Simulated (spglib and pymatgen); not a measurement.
Simulated powder pattern, Fe Kα, λ = 1.93735 Å (kinematic, ideal powder, no thermal factors, no anomalous dispersion; the 14 strongest lines at most, above 1 %, up to 2θ = 90°):

```csv
2θ (°),I/Imax (%)
10.55,14
34.69,100
36.16,78
36.54,73
41.45,13
43.88,13
50.50,28
51.01,27
51.30,22
51.46,28
51.52,27
53.39,22
65.06,12
65.44,12
```

Task: Which structure gives this pattern?
(A) LaSI, Pbca (No. 61), a = 7.1322 Å, b = 14.6988 Å, c = 7.4058 Å, α = β = γ = 90.00°
(B) La10C4I15, P-1 (No. 2), a = 9.8983 Å, b = 10.8314 Å, c = 11.9060 Å, α = 93.69°, β = 114.41°, γ = 109.31°
(C) La7Os4C9, C2/m (No. 12), a = 12.0123 Å, b = 5.4374 Å, c = 11.9779 Å, α = γ = 90.00°, β = 110.84°
(D) LaIO3, C2/m (No. 12), a = 21.2835 Å, b = 4.1121 Å, c = 4.4848 Å, α = γ = 90.00°, β = 92.22°

Result: B, La10C4I15, P-1 (No. 2), a = 9.8983 Å, b = 10.8314 Å, c = 11.9060 Å, α = 93.69°, β = 114.41°, γ = 109.31°

Other candidates: LaSI, DFT-relaxed, Materials Project mp-1211464; LaIO3, DFT-relaxed, Materials Project mp-1080184; La7Os4C9, DFT-relaxed, Materials Project mp-570292.

Structure: Materials Project mp-567775, relaxed with DFT. Worked out with spglib and pymatgen to 0.01 Å.
